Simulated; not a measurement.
composition Si7Ge, cell Si56Ge8, first heated far above this temperature, then brought to it, at a temperature that wasn't checked against the liquidus, so perhaps supercooled [in the run: it was liquid; mean temperature 1722 K (target 1780 K); density 2.77 g/cm³, volume +6 % from the start cell's; mean pressure -0.7 GPa against a target of 0; one k-point, which a denser mesh shifts by 0.1 GPa in pressure and 0.10 eV/Å in forces]. The atoms began on random sites, so units and networks may differ from a laboratory melt's.

**Question.** Sketch as numbers the mass-weighted velocity spectrum (vibrational or phonon density of states, unit area over THz) that PBE run with an electronic-structure code gives.

**Answer.** 
| f (THz) | total | Ge | Si |
|---|---|---|---|
| 0.3 | 0.21 | 0.038 | 0.17 |
| 1.2 | 0.16 | 0.028 | 0.13 |
| 2.1 | 0.11 | 0.020 | 0.090 |
| 2.9 | 0.091 | 0.015 | 0.076 |
| 3.8 | 0.077 | 0.010 | 0.067 |
| 4.7 | 0.079 | 0.009 | 0.070 |
| 5.6 | 0.073 | 0.006 | 0.067 |
| 6.4 | 0.067 | 0.004 | 0.063 |
| 7.3 | 0.060 | 0.003 | 0.057 |
| 8.2 | 0.056 | 0.002 | 0.054 |
| 9.0 | 0.049 | 0.001 | 0.047 |
| 9.9 | 0.038 | 0.001 | 0.037 |
| 10.8 | 0.027 | 0.001 | 0.026 |
| 11.7 | 0.020 | 0.000 | 0.019 |
| 12.5 | 0.015 | 0.000 | 0.015 |
| 13.4 | 0.011 | 0.000 | 0.011 |
| 14.3 | 0.008 | 0.000 | 0.008 |
| 15.2 | 0.006 | 0.000 | 0.006 |
| 16.0 | 0.005 | 0.000 | 0.005 |
| 16.9 | 0.004 | 0.000 | 0.004 |
| 17.8 | 0.003 | 0.000 | 0.003 |
| 18.6 | 0.002 | 0.000 | 0.002 |
| 19.5 | 0.002 | 0.000 | 0.002 |
| 20.4 | 0.001 | 0.000 | 0.001 |
| 21.3 | 0.001 | 0.000 | 0.001 |
Each row is the mean over a bin 0.9 THz wide; the run resolves 0.5 THz.
